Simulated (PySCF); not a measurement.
Gas-phase reaction: Au + C3H6 (cyclic) = AuH + C3H5 (allyl)

Method: PySCF energies plus ideal-gas RRHO corrections (1 bar). S°(298 K) at PBE0/def2-TZVP differs from the NASA 1993 table for C3H5 (allyl) (-17 J/mol/K); whether the harmonic model or the table's entry is off was not settled. † marks an energy on the PBE0/def2-TZVP geometry and frequencies; other levels use their own. Open shells (unrestricted): Au (multiplicity 2), C3H5 (allyl) (multiplicity 2); the rest are closed-shell singlets. Au: scalar-relativistic def2 core potential, no spin-orbit coupling. The harmonic model lacks anharmonicity and excited electronic states, which grow with temperature; levels with a mode under 35 cm⁻¹ are left out. Warning, spin contamination: C3H5 (allyl) (HF/def2-TZVP†).

```csv
level,"ΔE electronic, kJ","ΔH°(298 K), kJ","ΔS°(298 K), J/K","ΔG°(2000 K), kJ"
BLYP/def2-TZVP†,26,3,51,-113
HF/def2-TZVP†,76,53,51,-62
PBE/def2-SVP,54,33,52,-81
PBE/def2-TZVP†,49,26,51,-90
PBE0/def2-SVP†,84,60,51,-55
ωB97M-V/def2-TZVP†,84,61,51,-55
ωB97X-V/def2-TZVP†,92,68,51,-47
```
ΔH° is lowest at BLYP/def2-TZVP† and highest at ωB97X-V/def2-TZVP†. No reference value is set beside these.
